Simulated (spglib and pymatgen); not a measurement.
```cif
data_Cl3CsEu
_chemical_formula_sum 'Cs1 Eu1 Cl3'
_space_group_name_H-M_alt 'Pm-3m'
_space_group_IT_number 221
_space_group_name_Hall '-P 4 2 3'
_cell_length_a 5.63314
_cell_length_b 5.63314
_cell_length_c 5.63314
_cell_angle_alpha 90.000
_cell_angle_beta 90.000
_cell_angle_gamma 90.000
loop_
_atom_site_label
_atom_site_type_symbol
_atom_site_symmetry_multiplicity
_atom_site_Wyckoff_symbol
_atom_site_fract_x
_atom_site_fract_y
_atom_site_fract_z
_atom_site_occupancy
Cs1 Cs 1 a 0.00000 0.00000 0.00000 1
Eu1 Eu 1 b 0.50000 0.50000 0.50000 1
Cl1 Cl 3 c 0.00000 0.50000 0.50000 1
```

With the formal charges Cs +1, Eu +2, Cl -1, give the electrostatic site potentials and the Ewald energy per formula unit.

Ewald energy -31.64 eV per CsEuCl3 (-3053 kJ/mol). Potentials: Cs (1a) -6.89 V, Eu (1b) -15.82 V, Cl (3c) 8.25 V (zero of potential: the cell average). This is the point-charge term alone, without repulsion, polarisation or covalency.

Coordinates from mp-1068377 of the Materials Project (computed, not measured). Analysis: spglib and pymatgen, 0.01 Å.
